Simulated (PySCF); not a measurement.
Gas-phase reaction: 6 Br2 + SiH4 + 3 Si ⇌ 4 SiHBr3

Method: PySCF energies plus ideal-gas RRHO corrections (1 bar). Table values come from the NASA 1993 polynomials. † marks an energy on the PBE0/def2-TZVP geometry and frequencies; other levels use their own. MP2 and CCSD(T) freeze the core. 6-31G* has spherical d functions here. Open shells (unrestricted): Si (multiplicity 3); the rest are closed-shell singlets. Spin-orbit splitting is ignored; it lowers the true energy and changes the entropy of Si. B3LYP is the form with VWN-RPA correlation. Br: all electrons, no relativistic terms. MP2 isn't extrapolated to the basis-set limit. CCSD(T) isn't extrapolated to the basis-set limit. The table's entry may be an old estimate for SiHBr3 (not checked at source).

```json
[
 {"level": "table", "ΔH°(298 K), kJ": "-2781.5"},
 {"level": "B3LYP/6-31G*", "ΔH°(298 K), kJ": "-2563.7"},
 {"level": "BLYP/def2-TZVP†", "ΔH°(298 K), kJ": "-2511.0"},
 {"level": "CCSD(T)/def2-SVP†", "ΔH°(298 K), kJ": "___"},
 {"level": "CCSD(T)/def2-TZVPP†", "ΔH°(298 K), kJ": "___"},
 {"level": "M06-2X/def2-TZVP†", "ΔH°(298 K), kJ": "___"},
 {"level": "MP2/def2-TZVPP†", "ΔH°(298 K), kJ": "-2936.8"},
 {"level": "PBE/def2-TZVP†", "ΔH°(298 K), kJ": "-2696.8"},
 {"level": "PBE0/def2-SVP†", "ΔH°(298 K), kJ": "___"},
 {"level": "ωB97X-V/def2-TZVP†", "ΔH°(298 K), kJ": "-2857.2"}
]
```

Some entries are withheld; supply them.


- CCSD(T)/def2-SVP†, ΔH°(298 K), kJ: -2637.4
- CCSD(T)/def2-TZVPP†, ΔH°(298 K), kJ: -2763.2
- M06-2X/def2-TZVP†, ΔH°(298 K), kJ: -2829.8
- PBE0/def2-SVP†, ΔH°(298 K), kJ: -2767.7
